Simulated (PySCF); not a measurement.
Gas-phase reaction: 3 (CH3)3SiCl ⇌ 2 H3SiCCH + SiHCl3 + 3 CH4 + 2 CH3

Computed with PySCF and rigid-rotor harmonic-oscillator thermochemistry at 1 bar. † marks an energy on the PBE0/def2-TZVP geometry and frequencies; other levels use their own. MP2 freezes the core. Open shells (unrestricted): CH3 (multiplicity 2); the rest are closed-shell singlets. MP2 isn't extrapolated to the basis-set limit.

MP2/def2-TZVPP† gives ΔH°(298 K) = 1108 kJ.

Task: What do PBE0/def2-TZVP, M06-2X/def2-TZVP†, MP2/def2-SVP† give?

Result: PBE0/def2-TZVP: 1129 kJ; M06-2X/def2-TZVP†: 1111 kJ; MP2/def2-SVP†: 1064 kJ. For scale, ΔH°(298 K) is 1108 kJ at this level, 1125 kJ at ωB97M-V/def2-TZVP†, and runs from 831 to 1337 kJ over the 18 levels computed.
